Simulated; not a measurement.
Effort and miss along a sweep of vacuum between outermost atoms (Å): a sheet of Te₂Pd (3 atoms in the cell)

```xyz
3
Lattice="3.6274 0.0000 0.0000 -1.8137 3.1414 0.0000 0.0000 0.0000 17.4567" Properties=species:S:1:pos:R:3 pbc="T T T"
Pd     1.8137     1.0471     8.7283
Te     0.0000     2.0943     7.0000
Te     0.0000     2.0943    10.4567
```

Method of the run: PBEsol, default PAW files made with PBE (plane waves).

Base settings: basis.ecutwfc = 30.9 Ry; kpoints.mp_grid.grid = 7 7 1; hamiltonian.xc = pbesol; hamiltonian.pseudopotentials = {kind: paw} (the program's default PAW files); scf.occupations.method = fermi_dirac; scf.occupations.width = 0.0073 Ry.

Misses are taken against the tightest run, 28.0, which need not be fully converged itself. The energy is the free energy per atom.

The count of work is k-points × plane waves × bands × iterations; it is no time, and leaves out set-up, grids and terms that scale otherwise. 

The starting cell was generated: these elements placed on a structure prototype, without a prior relaxation; it need not be a known phase or ordering of this composition. Spin polarisation is off.

The runs (vacuum between outermost atoms (Å)): 3.0 | 4.0 | 5.0 | 6.0 | 8.0 | 10.0 | 12.0 | 14.0 | 15.0 | 18.0 | 22.0 | 28.0.

Which is the coarsest setting among those run that, with all tighter ones, holds the energy within 20 meV/atom of the reference, and what does it save?

5.0, off by 7.6 meV/atom; it needs 0.24 of the reference's count of work.

What does the step from 3.0 to 18.0 buy?

It takes the miss in the energy from 160 to 0.01 meV/atom, for 3.3 times the count of work.

| vacuum between outermost atoms (Å) | energy less reference (meV/atom) | largest difference in the force on any atom (eV/Å) | count of work / reference |
|---|---|---|---|
| 3.0 | -164.15 | 0.173 | 0.18 |
| 4.0 | -35.08 | 0.109 | 0.21 |
| 5.0 | 7.57 | 0.020 | 0.24 |
| 6.0 | 6.91 | 0.018 | 0.26 |
| 8.0 | 1.15 | 0.002 | 0.32 |
| 10.0 | 0.13 | 0.000 | 0.37 |
| 12.0 | 0.02 | 0.000 | 0.43 |
| 14.0 | 0.01 | 0.000 | 0.48 |
| 15.0 | 0.00 | 0.000 | 0.52 |
| 18.0 | 0.01 | 0.000 | 0.60 |
| 22.0 | 0.01 | 0.000 | 0.80 |
| 28.0 | 0.00 | 0.000 | 1.0 |

Keys are those of the program.
